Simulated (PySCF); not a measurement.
Gas-phase reaction: 6 C₃H₇ (i-propyl) ⇌ C₂H₂ (acetylene) + 4 C₄H₁₀ (isobutane)

Computed with PySCF and rigid-rotor harmonic-oscillator thermochemistry at 1 bar. Table values come from the NASA 1993 polynomials. † marks an energy on the PBE0/def2-TZVP geometry and frequencies; other levels use their own. CCSD(T) freezes the core. 6-31G* has spherical d functions here. Open shells (unrestricted): C₃H₇ (i-propyl) (multiplicity 2); the rest are closed-shell singlets. B3LYP is the form with VWN-RPA correlation. CCSD(T) isn't extrapolated to the basis-set limit. The table's entry may be an old estimate for C₃H₇ (i-propyl) (not checked at source).

```json
[
 {"level": "table", "ΔH°(298 K), kJ": "-871.6"},
 {"level": "B3LYP/def2-TZVP†", "ΔH°(298 K), kJ": "(withheld)"},
 {"level": "CCSD(T)/def2-SVP†", "ΔH°(298 K), kJ": "(withheld)"},
 {"level": "HF/6-31G*", "ΔH°(298 K), kJ": "(withheld)"},
 {"level": "M06-2X/def2-TZVP†", "ΔH°(298 K), kJ": "-814.0"},
 {"level": "PBE/def2-SVP", "ΔH°(298 K), kJ": "-721.8"}
]
```

Question: Some entries are withheld; supply them.

Answer: 
- B3LYP/def2-TZVP†, ΔH°(298 K), kJ: -707.7
- CCSD(T)/def2-SVP†, ΔH°(298 K), kJ: -818.3
- HF/6-31G*, ΔH°(298 K), kJ: -466.3
